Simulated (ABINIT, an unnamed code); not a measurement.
An ABINIT input for a self-consistent single point of Y3PbC (P1, 5 atoms in the cell) (DFT, PBEsol, plane waves, norm-conserving pseudopotentials (PseudoDojo nc-sr-04 PBEsol standard)):

```
# Y3PbC, PseudoDojo nc-sr-04 PBEsol standard
pp_dirpath "./"
pseudos "Y.upf, Pb.upf, C.upf"
acell 3*1.0
rprim
         9.2776671006    0.0000000000    0.0000000000
         0.0000000000    9.2776671006    0.0000000000
         0.0000000000    0.0000000000    9.2776671006
natom 5
ntypat 3
znucl 39 82 6
typat 1 1 1 2 3
xcart
         4.5624134064    9.1861614700    4.6948706596
         0.0059098739    4.5563179791    4.5664955799
         4.6906771541    4.6977281811    9.2672482805
         9.2375690234    0.0231385017    0.0412021196
         4.6975982937    4.7308216196    4.6243511120
ecut 41 Ha
occopt 7
tsmear 0.00183747
nband 34
kptopt 1
ngkpt 4 4 4
nshiftk 1
shiftk 0 0 0
nstep 80
tolvrs 1.0e-11
prtwf 0
prtden 0
enunit 2
```

Task: Translate this input to the unnamed code.

Result: One input that does it (others would too):

Input for the unnamed code:
```yaml
crystal:
  lattice:
    - [4.90953000, 0.00000000, 0.00000000]
    - [0.00000000, 4.90953000, 0.00000000]
    - [0.00000000, 0.00000000, 4.90953000]
  atoms:
    - { symbol: Y, position: [0.49176300, -0.00986300, 0.50604000] }
    - { symbol: Y, position: [0.00063700, 0.49110600, 0.49220300] }
    - { symbol: Y, position: [0.50558800, 0.50634800, -0.00112300] }
    - { symbol: Pb, position: [-0.00432200, 0.00249400, 0.00444100] }
    - { symbol: C, position: [0.50633400, 0.50991500, 0.49843900] }
kpoints:
  mp_grid:
    grid: [4, 4, 4]
hamiltonian:
  xc: pbesol
  pseudopotentials:
    paw: { folder: ./paw }
    kind: paw
scf:
  occupations:
    method: gaussian
    width: 0.05
output:
  forces: true
  eigenvalues: true
  stress: true
```

Basis, cutoffs, solver keys and any potentials are the target program's own. This input uses DFT, PBEsol, plane waves, PAW files made with PBE.

The starting cell comes from a database of computed structures (which also holds hypothetical and non-ambient phases and stackings), without a prior relaxation at this level. Its atoms were displaced at random from the sites of space group no. 221.
